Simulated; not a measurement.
Input (PBE0/def2-TZVP):

Input for the program:
```yaml
crystal:
  periodic: [false, false, false]
  atoms:
    - {symbol: Ge, position_ang: [-1.07623954, -0.33385823, 0.28248897]}
    - {symbol: F, position_ang: [-1.65312150, 1.36401441, -0.11715138]}
    - {symbol: Br, position_ang: [1.44717150, -0.01985350, -0.19308514]}
    - {symbol: H, position_ang: [-1.33324393, -0.89779389, -1.22730481]}
basis:
  gaussian:
    orbitals: def2-TZVP
hamiltonian:
  xc: {name: PBE0}
total_charge: -1
```

End of the output:

```
integrals: 0.06 GiB planned
1014 factors; their error is unknown
mean field: 0.56 GiB planned
mean field evaluation 1: about -129283.0510 eV, gradient 2.7e1 eV
mean field evaluation 2: about -129282.4802 eV, gradient 3.5e1 eV
mean field evaluation 4: about -129284.1438 eV, gradient 1.6e0 eV
mean field evaluation 8: about -129284.8694 eV, gradient 5.5e-2 eV
mean field -129284.86944327 eV, -4751.1313196084 hartree, gradient 3.8e-5 eV, S^2 0.000000; 0 other end points of the search recorded, 0 dependent functions left out
reference -129284.86946324 eV, -4751.1313203420 hartree; 39, 39 occupied and 94, 94 virtual orbitals, 1014 factors
Total energy: -129284.86946324 eV, -4751.1313203420 hartree
```

It need not be the lowest isomer of its formula. Whether it binds its extra electron was not tested at this geometry.
